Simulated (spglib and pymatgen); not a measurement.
```cif
data_Gd4Ir2Mg2O12
_chemical_formula_sum 'Gd4 Mg2 Ir2 O12'
_space_group_name_H-M_alt 'P21/c'
_space_group_IT_number 14
_space_group_name_Hall '-P 2ybc'
_cell_length_a 5.41981
_cell_length_b 5.74252
_cell_length_c 9.46274
_cell_angle_alpha 90.000
_cell_angle_beta 124.773
_cell_angle_gamma 90.000
loop_
_space_group_symop_operation_xyz
  'x, y, z'
  '-x, -y, -z'
  '-x, y+1/2, -z+1/2'
  'x, -y+1/2, z+1/2'
loop_
_atom_site_label
_atom_site_type_symbol
_atom_site_symmetry_multiplicity
_atom_site_Wyckoff_symbol
_atom_site_fract_x
_atom_site_fract_y
_atom_site_fract_z
_atom_site_occupancy
Gd1 Gd 4 e 0.26781 0.43166 0.24872 1
Mg1 Mg 2 a 0.00000 0.00000 0.00000 1
Ir1 Ir 2 d 0.50000 0.00000 0.50000 1
O1 O 4 e 0.24802 0.69519 0.05576 1
O2 O 4 e 0.14076 0.03948 0.25215 1
O3 O 4 e 0.37067 0.19941 0.05787 1
```

Q: Treat the ions as point charges Gd +3, Mg +2, Ir +4, O -2: what are the Madelung potentials and the lattice sum per formula unit?

A: Ewald energy -335.73 eV per Gd2MgIrO6 (-32393 kJ/mol). Potentials: Gd (4e) -29.47 V, Mg (2a) -27.99 V, Ir (2d) -41.78 V, O (4e at 0.248, 0.695, 0.056) 22.55 V, O (4e at 0.141, 0.039, 0.252) 22.88 V, O (4e at 0.371, 0.199, 0.058) 22.45 V (zero of potential: the cell average). This is the point-charge term alone, without repulsion, polarisation or covalency.

Structure: Materials Project mp-1188236, relaxed with DFT. Worked out with spglib and pymatgen to 0.01 Å.
